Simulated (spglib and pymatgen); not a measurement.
```cif
data_F10Pd2Rb6
_chemical_formula_sum 'Rb6 Pd2 F10'
_space_group_name_H-M_alt 'P4/mbm'
_space_group_IT_number 127
_space_group_name_Hall '-P 4 2ab'
_cell_length_a 7.42276
_cell_length_b 7.42276
_cell_length_c 6.39199
_cell_angle_alpha 90.000
_cell_angle_beta 90.000
_cell_angle_gamma 90.000
loop_
_atom_site_label
_atom_site_type_symbol
_atom_site_symmetry_multiplicity
_atom_site_Wyckoff_symbol
_atom_site_fract_x
_atom_site_fract_y
_atom_site_fract_z
_atom_site_occupancy
Rb1 Rb 2 a 0.00000 0.00000 0.00000 1
Rb2 Rb 4 h 0.32729 0.17271 0.50000 1
Pd1 Pd 2 d 0.00000 0.50000 0.00000 1
F1 F 8 k 0.13454 0.36546 0.21329 1
F2 F 2 b 0.50000 0.50000 0.50000 1
```

Problem. Treat the ions as point charges Rb +1, Pd +2, F -1: what are the Madelung potentials and the lattice sum per formula unit?

Solution. Ewald energy -58.27 eV per Rb3PdF5 (-5622 kJ/mol). Potentials: Rb (2a) -7.76 V, Rb (4h) -9.98 V, Pd (2d) -19.30 V, F (8k) 10.74 V, F (2b) 7.24 V (zero of potential: the cell average). This is the point-charge term alone, without repulsion, polarisation or covalency.

The structure is the DFT-relaxed one (GGA, GGA+U or r2SCAN) of Materials Project entry mp-8201. Worked out with spglib and pymatgen to 0.01 Å.
